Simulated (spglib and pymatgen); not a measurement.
```cif
data_Ba8Sb8Zn4
_chemical_formula_sum 'Ba8 Zn4 Sb8'
_space_group_name_H-M_alt 'Ibam'
_space_group_IT_number 72
_space_group_name_Hall '-I 2 2c'
_cell_length_a 7.26730
_cell_length_b 14.28287
_cell_length_c 7.03461
_cell_angle_alpha 90.000
_cell_angle_beta 90.000
_cell_angle_gamma 90.000
loop_
_space_group_symop_operation_xyz
  'x, y, z'
  '-x, -y, -z'
  '-x, -y, z'
  'x, y, -z'
  'x, -y, -z+1/2'
  '-x, y, z+1/2'
  '-x, y, -z+1/2'
  'x, -y, z+1/2'
  'x+1/2, y+1/2, z+1/2'
  '-x+1/2, -y+1/2, -z+1/2'
  '-x+1/2, -y+1/2, z+1/2'
  'x+1/2, y+1/2, -z+1/2'
  'x+1/2, -y+1/2, -z'
  '-x+1/2, y+1/2, z'
  '-x+1/2, y+1/2, -z'
  'x+1/2, -y+1/2, z'
loop_
_atom_site_label
_atom_site_type_symbol
_atom_site_symmetry_multiplicity
_atom_site_Wyckoff_symbol
_atom_site_fract_x
_atom_site_fract_y
_atom_site_fract_z
_atom_site_occupancy
Ba1 Ba 8 j 0.29615 0.36333 0.00000 1
Zn1 Zn 4 b 0.00000 0.50000 0.25000 1
Sb1 Sb 8 j 0.29520 0.11021 0.00000 1
```

Q: What layers does a cut along (010) meet, and what is the surface unit cell?

A: Surface mesh 7.035 Å × 7.267 Å, angle 90.0°, area 51.12 Å². The stacking repeats (up to a lateral shift) every 7.141 Å. Layers (atoms within 0.1 Å grouped), per mesh:

```tsv
layer	height (Å)	atoms	gap to next (Å)
1	0.00	Ba2	0.38
2	0.38	Sb2	1.57
3	1.95	Zn2	1.57
4	3.53	Sb2	0.38
5	3.90	Ba2	3.24
```

Structure: Materials Project mp-1079149, relaxed with DFT. By spglib and pymatgen, symprec 0.01 Å.
